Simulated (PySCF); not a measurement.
Gas-phase reaction: 4 AlH3 + 3 AlCl2 ⇌ Al + 6 AlH2Cl

Method: PySCF energies plus ideal-gas RRHO corrections (1 bar). † marks an energy on the PBE0/def2-TZVP geometry and frequencies; other levels use their own. MP2 freezes the core. 6-31G* has spherical d functions here. Open shells (unrestricted): AlCl2 (multiplicity 2), Al (multiplicity 2); the rest are closed-shell singlets. Spin-orbit splitting is ignored; it lowers the true energy and changes the entropy of Al. B3LYP is the form with VWN-RPA correlation. AlH3, AlH2Cl: computed as isolated molecules; such fragments, hydroxides, amides, oligomers or adducts are transient or little studied in the gas. MP2 isn't extrapolated to the basis-set limit.

MP2/def2-SVP† gives ΔH°(298 K) = -214 kJ.

Q: What do HF/def2-TZVP†, LDA/def2-TZVP†, B3LYP/6-31G* give?

A: HF/def2-TZVP†: -163 kJ; LDA/def2-TZVP†: -190 kJ; B3LYP/6-31G*: -198 kJ. For scale, ΔH°(298 K) is -214 kJ at this level, -229 kJ at ωB97M-V/def2-TZVP†, and runs from -232 to -132 kJ over the 20 levels computed.
